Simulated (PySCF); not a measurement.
Gas-phase reaction: 2 ethylsilane + C3H4 (cyclic) ⇌ 2 (CH3)2Si + C3H8

Method: PySCF energies plus ideal-gas RRHO corrections (1 bar). † marks an energy on the PBE0/def2-TZVP geometry and frequencies; other levels use their own. All species are closed-shell singlets. (CH3)2Si: computed as isolated molecules; such fragments, hydroxides, amides, oligomers or adducts are transient or little studied in the gas.

| level | ΔH°(298 K), kJ |
|---|---|
| HF/def2-TZVP† | -2 |
| PBE0/def2-QZVP† | (withheld) |
| PBE0/def2-SVP† | (withheld) |
| PBE0/def2-TZVP | -20 |
| r2SCAN/def2-TZVP† | (withheld) |
| ωB97M-V/def2-TZVP† | -33 |

Problem. Some entries are withheld; supply them.

Solution. 
- PBE0/def2-QZVP†, ΔH°(298 K), kJ: -24
- PBE0/def2-SVP†, ΔH°(298 K), kJ: -11
- r2SCAN/def2-TZVP†, ΔH°(298 K), kJ: -8
